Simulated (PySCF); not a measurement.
Gas-phase reaction: GaH3 + Ga2O → 3 GaH + O

Energies from PySCF, thermal terms from the rigid-rotor harmonic-oscillator model, ideal gas at 1 bar. † marks an energy on the PBE0/def2-TZVP geometry and frequencies; other levels use their own. MP2 and CCSD(T) freeze the core. Open shells (unrestricted): O (multiplicity 3, electronic degeneracy 9); the rest are closed-shell singlets. Spin-orbit splitting is ignored; it lowers the true energy and changes the entropy of O. B3LYP is the form with VWN-RPA correlation. Ga: all electrons, no relativistic terms. GaH3, GaH: computed as isolated molecules; such fragments, hydroxides, amides, oligomers or adducts are transient or little studied in the gas. MP2 isn't extrapolated to the basis-set limit; its ΔH°(298 K) is 873.0 kJ in def2-SVP and 909.2 kJ in def2-TZVPP. CCSD(T) isn't extrapolated to the basis-set limit; its ΔH°(298 K) is 799.2 kJ in def2-SVP and 832.1 kJ in def2-TZVPP. The harmonic model lacks anharmonicity and excited electronic states, which grow with temperature; levels with a mode under 35 cm⁻¹ are left out. Soft modes under 120 cm⁻¹ make the harmonic entropy rough for Ga2O.

```json
[
 {"level": "B3LYP/def2-TZVP†", "ΔE electronic, kJ": "829", "ΔH°(298 K), kJ": "809", "ΔS°(298 K), J/K": "255", "ΔG°(600 K), kJ": "655"},
 {"level": "CCSD(T)/def2-SVP†", "ΔE electronic, kJ": "820", "ΔH°(298 K), kJ": "799", "ΔS°(298 K), J/K": "255", "ΔG°(600 K), kJ": "645"},
 {"level": "MP2/def2-SVP†", "ΔE electronic, kJ": "893", "ΔH°(298 K), kJ": "873", "ΔS°(298 K), J/K": "255", "ΔG°(600 K), kJ": "719"},
 {"level": "PBE/def2-SVP", "ΔE electronic, kJ": "893", "ΔH°(298 K), kJ": "874", "ΔS°(298 K), J/K": "252", "ΔG°(600 K), kJ": "722"},
 {"level": "PBE/def2-TZVP†", "ΔE electronic, kJ": "881", "ΔH°(298 K), kJ": "861", "ΔS°(298 K), J/K": "255", "ΔG°(600 K), kJ": "707"},
 {"level": "PBE0/def2-SVP†", "ΔE electronic, kJ": "855", "ΔH°(298 K), kJ": "835", "ΔS°(298 K), J/K": "255", "ΔG°(600 K), kJ": "681"},
 {"level": "PBE0/def2-TZVP", "ΔE electronic, kJ": "849", "ΔH°(298 K), kJ": "828", "ΔS°(298 K), J/K": "255", "ΔG°(600 K), kJ": "674"},
 {"level": "r2SCAN/def2-TZVP†", "ΔE electronic, kJ": "891", "ΔH°(298 K), kJ": "870", "ΔS°(298 K), J/K": "255", "ΔG°(600 K), kJ": "716"},
 {"level": "LDA/def2-TZVP†", "ΔE electronic, kJ": "1028", "ΔH°(298 K), kJ": "1007", "ΔS°(298 K), J/K": "255", "ΔG°(600 K), kJ": "853"},
 {"level": "ωB97X-V/def2-TZVP†", "ΔE electronic, kJ": "870", "ΔH°(298 K), kJ": "850", "ΔS°(298 K), J/K": "255", "ΔG°(600 K), kJ": "696"}
]
```
ΔH° is lowest at CCSD(T)/def2-SVP† and highest at LDA/def2-TZVP†. No reference value is set beside these.
